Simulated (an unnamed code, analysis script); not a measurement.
Computed results, one entry a study.

```json
{"subject": "Free-standing triangular Pt monolayer, spacing 3.288 Å: spin spirals and exchange", "lattice_ang": [[3.288, 0.0, 0.0], [-1.644, 2.8475, 0.0], [0.0, 0.0, 14.0]], "atoms": [["Pt", 0.0, 0.0, 0.5]], "method": "PBE, PAW set soft_1; spin spirals by the generalised Bloch theorem, no spin–orbit coupling (and 2 further levels or steps)", "program": "unnamed code and analysis script 1", "settings_of_one_run": "cutoff 420 eV, 24×24×1 k-mesh, Fermi-Dirac occupations, smearing width 0.05 eV, cone angle 90 °, wavevectors 8, starting moments 0.67 μB", "notes": "No spin model is given, since the moments change too much along the path. The cell was taken as built, with atoms unrelaxed. In doubt: the program’s search for lower states was switched off, so a lower magnetic state than those reached may exist.", "results": {"lowest_point_of_the_path": "q = 0", "highest_point": "25.9 meV a magnetic atom"}}
```

Wall times in the study that this comes from, which may hold more runs than are used here (unnamed code, Pt, 1 atom, cutoff 420 eV), on shared hosts:

| run | level | k-mesh | hardware | runs | wall time |
| --- | --- | --- | --- | --- | --- |
| SCF | PBE, spin-polarised | 8×8×1 | 4 threads of Arm Neoverse V2 | 1 | 0.99 s |
| SCF, from a saved state | PBE, spin-polarised | 19×19×1 | 4 threads of Arm Neoverse V2 | 1 | 1.4 s |
| SCF, from a saved state | PBE, spin spiral | 24×24×1 | 1 thread of Arm Neoverse V2 | 8 | 34 s to 3.1 min each |

Each time is that of one step. Some steps read the files of earlier runs, which need not all be listed here.

[Logs and program files are shortened in this print: banners, set-up blocks, solver, clock and traceback lines can be left out without a mark of their own.]

[Logs are printed without paths, hosts, clocks, repeated set-up lines and the standing remarks that a program may print on its own settings, such as how far it seeks lower states.]

[Hosts, paths, dates, database ids (printed as entryN), source tags and the programs' standing remarks are cut or masked in the printed files.]
